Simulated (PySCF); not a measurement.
Gas-phase reaction: GeCl4 + 2 GeH3 → 3 GeH2 + 4 Cl

Method: PySCF energies (xtb for GFN2) plus ideal-gas RRHO corrections (1 bar). † marks an energy on the PBE0/def2-TZVP geometry and frequencies; other levels use their own. MP2 and CCSD(T) freeze the core. 6-31G* has spherical d functions here. Open shells (unrestricted): GeH3 (multiplicity 2), Cl (multiplicity 2); the rest are closed-shell singlets. GFN2 has no spin-polarisation term. Spin-orbit splitting is ignored; it lowers the true energy and changes the entropy of Cl. B3LYP is the form with VWN-RPA correlation. Ge: all electrons, no relativistic terms. GeH3, GeH2: computed as isolated molecules; such fragments, hydroxides, amides, oligomers or adducts are transient or little studied in the gas. MP2 isn't extrapolated to the basis-set limit. CCSD(T) isn't extrapolated to the basis-set limit.

```tsv
level	ΔH°(298 K), kJ
B3LYP/6-31G*	1176
BLYP/def2-TZVP†	(withheld)
CCSD(T)/def2-TZVPP†	(withheld)
GFN2-xTB	1058
HF/6-31G*	969
HF/def2-TZVP†	1040
MP2/def2-SVP†	(withheld)
PBE0/def2-QZVP†	(withheld)
LDA/def2-TZVP†	1558
```

### Question
Fill in the missing entries.

### Answer

- BLYP/def2-TZVP†, ΔH°(298 K), kJ: 1180
- CCSD(T)/def2-TZVPP†, ΔH°(298 K), kJ: 1295
- MP2/def2-SVP†, ΔH°(298 K), kJ: 1310
- PBE0/def2-QZVP†, ΔH°(298 K), kJ: 1336
